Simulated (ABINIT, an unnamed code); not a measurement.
An unnamed-code input for a self-consistent single point of BaC2 (P1, 3 atoms in the cell) (DFT, PBEsol, plane waves, PAW files made with PBE):

Input for the unnamed code:
```yaml
crystal:
  lattice:
    - [-2.203520, 2.203520, 3.634495]
    - [2.203520, -2.203520, 3.634495]
    - [2.203520, 2.203520, -3.634495]
  atoms:
    - { symbol: Ba, position_ang: [0.001498, -0.048425, 0.041419] }
    - { symbol: C, position_ang: [-0.050555, -0.031751, 4.234423] }
    - { symbol: C, position_ang: [0.049055, 0.080177, 2.993152] }
kpoints:
  mp_grid:
    grid: [6, 6, 7]
hamiltonian:
  xc: pbesol
  pseudopotentials:
    paw: { folder: ./paw }
    kind: paw
scf:
  occupations:
    method: fixed
output:
  forces: true
  eigenvalues: true
  stress: true
```

Problem. Translate this input to ABINIT.

Solution. One input that does it (others would too):

```
# BaC2, JTH v2.0 PBE PAW
pp_dirpath "./"
pseudos "Ba.GGA_PBE-JTH.xml, C.GGA_PBE-JTH.xml"
acell 9.0471424568 9.0471424568 9.0471424568
rprim
        -0.4602612737    0.4602612737    0.7591568480
         0.4602612737   -0.4602612737    0.7591568480
         0.4602612737    0.4602612737   -0.7591568480
natom 3
ntypat 2
znucl 56 6
typat 1 2 2
xred
         0.9947100000    0.0060380000    0.9893520000
         0.5753280000    0.5710610000    0.9813240000
         0.4299630000    0.4229010000    0.0293240000
ecut 21 Ha
pawecutdg 42 Ha
pawovlp -1
pawxcdev 0
ixc -116133
occopt 1
nband 12
kptopt 1
ngkpt 6 6 7
nshiftk 1
shiftk 0 0 0
nstep 60
tolvrs 1.0e-10
diemac 6
prtwf 0
prtden 0
```

Basis, cutoffs, solver keys and any potentials are the target program's own. This input uses DFT, PBEsol, plane waves, PAW (JTH v2.0 PBE PAW, files made for PBE).

The starting cell comes from a database of computed structures (which also holds hypothetical and non-ambient phases and stackings), without a prior relaxation at this level. Its atoms were displaced at random from the sites of space group no. 139.
